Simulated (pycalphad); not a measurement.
All values are pycalphad results on the COST 507 light-alloy database (1999) (1 atm), not direct measurements. These are 1990s assessments: newer ones move some temperatures and phases. Amounts are mole fractions of atoms.

**Question.** Give the equilibrium state of Al-1.76Sn-3.4Zn (at.%) at 500 K.

**Answer.** fcc, fraction 0.980, with <0.01 Sn, 3.3 Zn at.%; liquid, fraction 0.020, with 89.5 Sn, 8.7 Zn at.%.

**Question.** Give the equilibrium state of Al-1.76Sn-3.4Zn (at.%) at 380 K.

**Answer.** fcc, fraction 0.968, with <0.01 Sn, 2.0 Zn at.%; bct (Sn), fraction 0.018, with 99.52 Sn, 0.33 Zn at.%; hcp (Zn), fraction 0.015, with <0.01 Sn, 99.86 Zn at.%.
